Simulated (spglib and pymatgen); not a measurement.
Simulated powder pattern, Cu Kα, λ = 1.54184 Å (kinematic, ideal powder, no thermal factors, no anomalous dispersion; the 14 strongest lines at most, above 1 %, up to 2θ = 90°):

| 2θ (°) | I/Imax (%) |
|---|---|
| 20.27 | 56 |
| 28.81 | 100 |
| 41.20 | 46 |
| 46.33 | 25 |
| 51.05 | 39 |
| 59.68 | 27 |
| 63.71 | 12 |
| 67.60 | 16 |
| 75.10 | 8.3 |
| 78.74 | 4.9 |
| 82.33 | 19 |
| 89.45 | 4.0 |

Task: Which structure gives this pattern?
A) KCaF3, Pm-3m (No. 221), a = b = c = 4.4817 Å, α = β = γ = 90.00°
B) K4CdP2, R-3m, hexagonal axes (No. 166), a = b = 5.6842 Å, c = 27.0956 Å, α = β = 90.00°, γ = 120.00°
C) CsCdF3, Pm-3m (No. 221), a = b = c = 4.4868 Å, α = β = γ = 90.00°
D) KCdF3, Pm-3m (No. 221), a = b = c = 4.3821 Å, α = β = γ = 90.00°

Result: D, KCdF3, Pm-3m (No. 221), a = b = c = 4.3821 Å, α = β = γ = 90.00°

Other candidates: K4CdP2, DFT-relaxed, Materials Project mp-28302; KCaF3, DFT-relaxed, Materials Project mp-4950; CsCdF3, DFT-relaxed, Materials Project mp-8399.

Structure: Materials Project mp-10175, relaxed with DFT. Analysis: spglib and pymatgen, 0.01 Å.
